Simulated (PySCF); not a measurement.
Gas-phase reaction: 2 B(OH)3 + Cl2 = 2 BH2Cl + H2 + 3 O2

Energies from PySCF (xtb for GFN2), thermal terms from the rigid-rotor harmonic-oscillator model, ideal gas at 1 bar. † marks an energy on the PBE0/def2-TZVP geometry and frequencies; other levels use their own. 6-31G* has spherical d functions here. Open shells (unrestricted): O2 (multiplicity 3); the rest are closed-shell singlets. GFN2 has no spin-polarisation term. BH2Cl: computed as isolated molecules; such fragments, hydroxides, amides, oligomers or adducts are transient or little studied in the gas.

PBE0/def2-SVP† gives ΔH°(298 K) = 1721 kJ.

### Question
What do ωB97M-V/def2-TZVP†, HF/6-31G*, GFN2-xTB give?

### Answer
ωB97M-V/def2-TZVP†: 1789 kJ; HF/6-31G*: 1487 kJ; GFN2-xTB: 2324 kJ. For scale, ΔH°(298 K) is 1721 kJ at this level, 1789 kJ at ωB97M-V/def2-TZVP†, and runs from 1487 to 2324 kJ over the 20 levels computed.
